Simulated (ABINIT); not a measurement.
# Beyond one shot: KHgF3 (Cmmm), part 2 of 2

How far does self-consistency move the gap of KHgF3 (Cmmm)?

ABINIT 10.8.3; PBE and many-body steps on it, plane waves. Known limits of the many-body steps: not at the basis limit; d shell near the gap, gap tends to lie low; no spin-orbit coupling; coarse k mesh.

So far. Step 10 (evGW, cycle 1): Against G0W0 in ABINIT (2×2×2 mesh, 81 bands, screening to 106.1 eV, Godby-Needs plasmon pole), the gap moves by +0.773 eV. Step 13 (evGW, cycle 2): Against the cycle before, the gap moves by +0.099 eV.

## (16) evGW, cycle 3

This step: evGW on PBE, plane waves, norm-conserving pseudopotentials.

Contents of run.abi:

```
acell 3*1.0 Angstrom
rprim 
  3.100000000000 -3.140000000000 0.000000000000
  3.100000000000 3.140000000000 0.000000000000
  0.000000000000 0.000000000000 4.405000000000
ntypat 3
znucl 19 80 9
natom 5
typat 1 2 3 3 3
xred 
  0.000000000000 0.000000000000 0.500000000000
  0.500000000000 0.500000000000 0.000000000000
  0.500000000000 0.500000000000 0.500000000000
  0.500000000000 0.000000000000 0.000000000000
  0.000000000000 0.500000000000 0.000000000000
pp_dirpath "pseudos"
pseudos "K.upf, Hg.upf, F.upf"
ecut 36
ngkpt 2 2 2
nshiftk 1
shiftk 0 0 0
kptopt 1
chksymbreak 0
istwfk *1
occopt 1
irdwfk 1
optdriver 4
nband 81
gwcalctyp 10
ecutsigx 36
symsigma 1
nkptgw 6
kptgw 
  0.0000000000 0.0000000000 0.0000000000
  0.5000000000 0.0000000000 0.0000000000
  0.5000000000 0.5000000000 0.0000000000
  0.0000000000 0.0000000000 0.5000000000
  0.5000000000 0.0000000000 0.5000000000
  0.5000000000 0.5000000000 0.5000000000
bdgw 
  12 31
  12 31
  12 31
  12 31
  12 31
  12 31
ecuteps 3.9
irdscr 1
ppmodel 1
irdqps 1
indata_prefix "in"
outdata_prefix "out"
tmpdata_prefix "tmp"
```

On the command line:

```console
$ OMP_NUM_THREADS=1 mpirun -n 8 abinit run.abi > log
```

Elapsed: 28 s, on 8 MPI ranks of Arm Neoverse V1, shared host; peak memory 2.5 GiB.

Numbers from this step:

- quasiparticle gap on the mesh: 2.997 eV
- gap of the density functional on the mesh: 0.4645 eV
- k of the valence top: 0.5, 0, 0.5
- k of the conduction bottom: 0, 0, 0
- least direct quasiparticle gap on the computed points: 7.311 eV

Against the cycle before, the gap moves by +0.021 eV.

## (17) Screening, 2×2×2 mesh, 81 bands, screening to 106.1 eV

This step: RPA screening on PBE, plane waves, norm-conserving pseudopotentials.

Changes to run.abi since step 16:

```diff
@@ -26,26 +26,13 @@
 irdwfk 1
-optdriver 4
+optdriver 3
 nband 81
+ecuteps 3.9
+inclvkb 2
+awtr 1
+symchi 1
 gwcalctyp 10
-ecutsigx 36
-symsigma 1
-nkptgw 6
-kptgw 
-  0.0000000000 0.0000000000 0.0000000000
-  0.5000000000 0.0000000000 0.0000000000
-  0.5000000000 0.5000000000 0.0000000000
-  0.0000000000 0.0000000000 0.5000000000
-  0.5000000000 0.0000000000 0.5000000000
-  0.5000000000 0.5000000000 0.5000000000
-bdgw 
-  12 31
-  12 31
-  12 31
-  12 31
-  12 31
-  12 31
-ecuteps 3.9
-irdscr 1
-ppmodel 1
-irdqps 1
+mbpt_sciss 3.495 eV
+nqptdm 1
+qptdm 
+  0 0 0
 indata_prefix "in"
```

The job ended after 8.2 s (8 MPI ranks; peak memory 1.5 GiB; 65 s of CPU time).

This step gave:

```
ε∞ with local fields, on this mesh, along the program's q direction : 2.157
the same without local fields                                       : 2.286
plasma frequency                                                    : 28.35 eV
plane waves in the screening matrix                                 : 203
```

This screening uses the functional's bands under a rigid shift, the mean opening of the cycle before.

## (18) Screening, 2×2×2 mesh, 81 bands, screening to 106.1 eV

This step: RPA screening on PBE from quasiparticle energies, plane waves, norm-conserving pseudopotentials.

Changes to run.abi since step 17:

```diff
@@ -32,7 +32,11 @@
 symchi 1
+irdqps 1
 gwcalctyp 10
-mbpt_sciss 3.495 eV
-nqptdm 1
+nqptdm 5
 qptdm 
-  0 0 0
+  0.5000000000 0.0000000000 0.0000000000
+  0.5000000000 0.5000000000 0.0000000000
+  0.0000000000 0.0000000000 0.5000000000
+  0.5000000000 0.0000000000 0.5000000000
+  0.5000000000 0.5000000000 0.5000000000
 indata_prefix "in"
```

Contents of mrgscr.stdin:

```
2
merged
q0_SCR
out_SCR
1
```

On the command line:

```console
$ OMP_NUM_THREADS=1 mpirun -n 8 abinit run.abi > log; mrgscr < mrgscr.stdin
```

It took 5.8 s on 8 MPI ranks; peak memory 0.92 GiB.

Numbers from this step:

```yaml
plasma_frequency: 28.35 eV
plane_waves_in_the_screening_matrix: 203
```

This screening reads the quasiparticle levels of the cycle before.

## (19) evGW, cycle 4

This step: evGW on PBE, plane waves, norm-conserving pseudopotentials.

Changes to run.abi since step 18:

```diff
@@ -26,12 +26,10 @@
 irdwfk 1
-optdriver 3
+optdriver 4
 nband 81
-ecuteps 3.9
-inclvkb 2
-awtr 1
-symchi 1
-irdqps 1
 gwcalctyp 10
-nqptdm 5
-qptdm 
+ecutsigx 36
+symsigma 1
+nkptgw 6
+kptgw 
+  0.0000000000 0.0000000000 0.0000000000
   0.5000000000 0.0000000000 0.0000000000
@@ -41,2 +39,13 @@
   0.5000000000 0.5000000000 0.5000000000
+bdgw 
+  12 31
+  12 31
+  12 31
+  12 31
+  12 31
+  12 31
+ecuteps 3.9
+irdscr 1
+ppmodel 1
+irdqps 1
 indata_prefix "in"
```

On the command line:

```console
$ OMP_NUM_THREADS=1 mpirun -n 8 abinit run.abi > log
```

Run time: 28 s. Hardware: 8 MPI ranks; peak memory 2.5 GiB.

Numbers from this step:

| Quantity | Value |
| --- | --- |
| quasiparticle gap on the mesh | 2.991 eV |
| gap of the density functional on the mesh | 0.4645 eV |
| k of the valence top | 0.5, 0, 0.5 |
| k of the conduction bottom | 0, 0, 0 |
| least direct quasiparticle gap on the computed points | 7.304 eV |

Against the cycle before, the gap moves by −0.006 eV.

## (20) Side by side

Times are wall times on 8 MPI ranks of Arm Neoverse V1, shared host, good to a factor of about two. A run's time includes the screening step that it read.

```tsv
run	mesh	bands	screening cutoff (eV)	DFT gap (eV)	gap on the mesh (eV)	direct (eV)	ε∞ used	time
G0W0	2×2×2	81	106.1	0.464	2.104	6.062	2.60	15 s
evGW0, cycle 1	2×2×2	81	106.1	0.464	2.381	6.589	2.60	38 s
evGW0, cycle 2	2×2×2	81	106.1	0.464	2.321	6.453	2.60	40 s
evGW0, cycle 3	2×2×2	81	106.1	0.464	2.315	6.456	2.60	39 s
evGW, cycle 1	2×2×2	81	106.1	0.464	2.877	7.167	2.22	45 s
evGW, cycle 2	2×2×2	81	106.1	0.464	2.976	7.290	2.17	42 s
evGW, cycle 3	2×2×2	81	106.1	0.464	2.997	7.311	2.16	42 s
evGW, cycle 4	2×2×2	81	106.1	0.464	2.991	7.304	2.16	42 s
```

## (21) What came out

```yaml
g0w0: 2.104 eV
evgw0_cycle_1: 2.381 eV
evgw0_cycle_2: 2.321 eV
evgw0_cycle_3: 2.315 eV
evgw_cycle_1: 2.877 eV
evgw_cycle_2: 2.976 eV
evgw_cycle_3: 2.997 eV
evgw_cycle_4: 2.991 eV
known_limits: not at the basis limit; d shell near the gap, gap tends to lie low; no spin-orbit coupling; coarse k mesh
```

In words: Only the bands that the input lists are updated; the others, empty or deep, keep the functional's energies or take a rigid shift. The evGW loop starts from the last levels of evGW0, so its cycles and time come on top of those. evGW0 ends at 2.32 eV, +0.21 eV from G0W0, after 3 cycles that took 85 s beside the first screening; the last moved the gap by 0.006 eV. evGW ends at 2.99 eV, +0.89 eV from G0W0, after 4 cycles that took 2.8 min beside the first screening; the last moved the gap by 0.006 eV. The first cycle of evGW0 takes the full correction, without the factor Z, so it overshoots the one-shot value. Bands and cutoff are finite, so the gap is not at the basis limit. The miss can reach some tenths of an eV and take either sign; the mesh is an error of its own. The 2×2×2 mesh is coarse for this cell, which bears on the long-range parts of exchange and screening. In the updated screening the q = 0 part is built from Kohn-Sham bands under a rigid shift, the other q from the quasiparticle levels. A d shell, filled or nearly so, lies near the gap. One-shot GW converges very slowly in bands there, not always from below, and on a semilocal start the gap tends to come out low; starts rich in exact exchange can overshoot instead. The many-body steps are scalar-relativistic: spin-orbit coupling is not in them.

[Paths, hosts, dates, memory and timing lines, banners, echoed tables and standing remarks are left out of the program output.]

[Logs are printed without paths, hosts, clocks, repeated set-up lines and the standing remarks that a program may print on its own settings, such as how far it seeks lower states.]

[Runs of the session that timed out or met a known fault of the program may be left out.]

[Hosts, paths, dates, database ids (printed as entryN), source tags and the programs' standing remarks are cut or masked in the printed files.]

[G0W0 gaps are taken among the corrected bands and points alone; a level outside them can change the order at an edge.]

[Where the unnamed code stands beside ABINIT at settings called matched, ABINIT's density can come from a denser mesh and the files from another edition; pairs whose starting gaps differed by over 0.03 eV were left out, so agreement reads better than it is.]
